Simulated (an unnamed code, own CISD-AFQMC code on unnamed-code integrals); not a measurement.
HFSi, SMILES `F[SiH]` (excited triplet) (charge 0, multiplicity 3). This triplet is an excited state, 1.66 eV above the relaxed singlet at the level composite: frozen-core CCSD(T) with HF/cc-pV5Z and the correlation energy extrapolated as X^-3 from cc-pVQZ and cc-pV5Z, plus phaseless AFQMC minus CCSD(T) in cc-pVTZ // PBE0-D3(BJ)/def2-TZVP (unnamed code).

Cartesian coordinates (Å):
SMILES: F[SiH]
```xyz
3

F      1.3316    -0.2340     0.0000
Si    -0.0647     0.5598     0.0000
H     -1.2670    -0.3259     0.0000
```
Charge 0, spin multiplicity 3.

Frozen-core correlation energies in cc-pVDZ at a geometry from PBE0-D3(BJ)/def2-TZVP, on an HF energy of -388.91139 Ha (<S^2> = 2.00). Wave-function levels are from the unnamed code, the walk from an own CISD-AFQMC code on the unnamed code integrals (time step 0.005/Ha, trial state from CCSD amplitudes, largest double 0.04).

| level | correlation energy (mHa) |
|---|---|
| MP2 | -250.4 |
| CCSD | -265.8 |
| CCSD(T) | -270.5 |
| CCSDT(Q) | -271.7 |

Problem. What correlation energy does phaseless AFQMC give, and where does it lie among these levels?

Solution. -271.2 ± 0.3 mHa (one standard error). AFQMC minus each level: MP2 -20.8 mHa, CCSD -5.4 mHa, CCSD(T) -0.6 mHa, CCSDT(Q) +0.5 mHa.
